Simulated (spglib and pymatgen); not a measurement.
# WF$_{5}$ structure problem

```yaml
crystal:
  lattice:
    - [4.22088, -3.00527, 0.00000]
    - [4.22088, 3.00527, 0.00000]
    - [-3.44182, 0.00000, 7.08116]
  atoms:
    - { symbol: W, position: [0.00000, 0.00000, 0.50000] }
    - { symbol: W, position: [0.00000, 0.00000, 0.00000] }
    - { symbol: F, position: [0.93844, 0.06156, 0.25000] }
    - { symbol: F, position: [0.06156, 0.93844, 0.75000] }
    - { symbol: F, position: [0.32423, 0.15075, 0.13114] }
    - { symbol: F, position: [0.67577, 0.84925, 0.86886] }
    - { symbol: F, position: [0.84925, 0.67577, 0.36886] }
    - { symbol: F, position: [0.15075, 0.32423, 0.63114] }
    - { symbol: F, position: [0.36377, 0.79249, 0.48915] }
    - { symbol: F, position: [0.63623, 0.20751, 0.51085] }
    - { symbol: F, position: [0.20751, 0.63623, 0.01085] }
    - { symbol: F, position: [0.79249, 0.36377, 0.98915] }
```

Give the reciprocal lattice vectors (with 2π) and the volume of the Brillouin zone.

rows in 1/Å:
```
 0.7443  -1.0454   0.3618
 0.7443   1.0454   0.3618
 0.0000   0.0000   0.8873
```

Zone volume 1.381 Å⁻³.

How many irreducible k-points remain of a Γ-centred 6×6×4 mesh, with time reversal?

47 of 144.

The structure is the DFT-relaxed one (GGA, GGA+U or r2SCAN) of Materials Project entry mp-1386198. (spglib and pymatgen; tolerance 0.01 Å.)
